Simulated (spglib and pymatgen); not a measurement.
A powder of Ce₂Al₂Co₁₅ is trigonal.

Simulated powder pattern, Fe Kα, λ = 1.93735 Å (kinematic, ideal powder, no thermal factors, no anomalous dispersion; the 18 strongest lines at most, above 1 %, up to 2θ = 90°):

```csv
2θ (°),I/Imax (%)
32.46,16
38.69,34
40.03,8.2
42.61,18
45.67,7.5
47.43,30
48.87,40
55.35,58
55.61,100
56.38,34
56.64,18
56.89,10
62.81,29
72.27,7.4
81.91,11
82.33,17
82.98,16
83.19,11
```

Question: Index the lines and give the lattice centring and cell parameters.

Answer: Centring R, a = b = 8.3425 Å, c = 12.3028 Å, α = β = 90.00°, γ = 120.00°. Lines: 32.46° (0 2 -2 1), 38.69° (1 1 -2 3), 40.03° (1 0 -1 4), 42.61° (2 1 -3 1), 45.67° (1 2 -3 2), 47.43° (3 0 -3 0), 48.87° (0 2 -2 4), 55.35° (2 2 -4 0), 55.61° (3 0 -3 3)+(0 3 -3 3), 56.38° (0006), 56.64° (2 1 -3 4), 56.89° (2 0 -2 5), 62.81° (2 2 -4 3), 72.27° (3 2 -5 1), 81.91° (2 1 -3 7), 82.33° (1 4 -5 3)+(4 1 -5 3), 82.98° (2 2 -4 6), 83.19° (3 2 -5 4). The structure behind the pattern has space group R-3m, hexagonal axes (No. 166); the lines alone need not fix it.

Structure: Materials Project mp-16484, relaxed with DFT. By spglib and pymatgen, symprec 0.01 Å.
